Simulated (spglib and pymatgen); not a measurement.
Simulated powder pattern, Co Kα, λ = 1.79026 Å (kinematic, ideal powder, no thermal factors, no anomalous dispersion; the 14 strongest lines at most, above 1 %, up to 2θ = 90°):

```json
[
 {"2θ (°)": "19.16", "I/Imax (%)": "17"},
 {"2θ (°)": "26.03", "I/Imax (%)": "7.8"},
 {"2θ (°)": "32.52", "I/Imax (%)": "100"},
 {"2θ (°)": "35.60", "I/Imax (%)": "80"},
 {"2θ (°)": "38.88", "I/Imax (%)": "23"},
 {"2θ (°)": "39.91", "I/Imax (%)": "46"},
 {"2θ (°)": "53.54", "I/Imax (%)": "14"},
 {"2θ (°)": "56.94", "I/Imax (%)": "52"},
 {"2θ (°)": "61.71", "I/Imax (%)": "11"},
 {"2θ (°)": "65.96", "I/Imax (%)": "29"},
 {"2θ (°)": "66.42", "I/Imax (%)": "14"},
 {"2θ (°)": "68.12", "I/Imax (%)": "12"},
 {"2θ (°)": "68.29", "I/Imax (%)": "13"},
 {"2θ (°)": "71.51", "I/Imax (%)": "22"}
]
```

Question: Pick the candidate that matches the pattern.
A. AgBiO3, Cmmm (No. 65), a = 7.9496 Å, b = 10.7575 Å, c = 3.4909 Å, α = β = γ = 90.00°
B. Ti3(BiO3)4, Aea2 (No. 41), a = 5.4212 Å, b = 32.9663 Å, c = 5.4646 Å, α = β = γ = 90.00°
C. Ti3(BiO3)4, Pc (No. 7), a = 16.7462 Å, b = 5.4061 Å, c = 5.4469 Å, α = γ = 90.00°, β = 99.32°
D. Cu2AgO4, P-1 (No. 2), a = 3.6171 Å, b = 4.6126 Å, c = 5.2465 Å, α = 82.26°, β = 86.68°, γ = 82.57°

Answer: A, AgBiO3, Cmmm (No. 65), a = 7.9496 Å, b = 10.7575 Å, c = 3.4909 Å, α = β = γ = 90.00°

Other candidates: Ti3(BiO3)4, DFT-relaxed, Materials Project mp-23427; Ti3(BiO3)4, DFT-relaxed, Materials Project mp-723064; Cu2AgO4, DFT-relaxed, Materials Project mp-1225882.

Coordinates from mp-775774 of the Materials Project (computed, not measured). By spglib and pymatgen, symprec 0.01 Å.
